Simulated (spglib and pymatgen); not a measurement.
Y(BRh)₄: one structure

Y(BRh)4: tetragonal, a = 5.3471 Å, b = 5.3471 Å, c = 7.4709 Å, α = 90.00°, β = 90.00°, γ = 90.00°.

Question: Compute d for (-1 2 1) and (1 2 -1) and their interplanar angle.

Answer: d(-1 2 1) = 2.277 Å, d(1 2 -1) = 2.277 Å, angle between normals 63.2°; both lie in the zone [-1 0 -1].

Question: Compute d for (2 -1 1) and (0 1 -1) and their interplanar angle.

Answer: d(2 -1 1) = 2.277 Å, d(0 1 -1) = 4.348 Å, angle between normals 121.6°; both lie in the zone [011].

Question: Compute d for (223) and (1 -1 2) and their interplanar angle.

Answer: d(223) = 1.506 Å, d(1 -1 2) = 2.657 Å, angle between normals 64.5°; both lie in the zone [7 -1 -4].

The structure is the DFT-relaxed one (GGA, GGA+U or r2SCAN) of Materials Project entry mp-5984. Worked out with spglib and pymatgen to 0.01 Å.
